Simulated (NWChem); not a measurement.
Molecule: C$_{3}$H$_{6}$Se; SMILES C1[Se]CC1

```xyz
10

C     -0.1871    -1.7154     0.0000
C      0.1394    -0.7768     1.1683
Se    -0.0261     0.8104     0.0000
C      0.1394    -0.7768    -1.1683
H      0.3655    -2.6697     0.0000
H     -1.2622    -1.9497     0.0000
H     -0.5551    -0.7917     2.0192
H      1.1715    -0.8688     1.5361
H      1.1715    -0.8688    -1.5361
H     -0.5551    -0.7917    -2.0192
```
Atoms are numbered in this order, from 1.

Results from NWChem. Structure relaxed at the PBE0/def2-SVP level.

For level PBE/def2-SVP:

```yaml
highest occupied level (eV): -4.73
orbital gap (eV): 3.63
```

### Question
How do the values read with level PW6B95/def2-SVP instead?

### Answer
- highest occupied level (eV): -6.00
- orbital gap (eV): 5.94
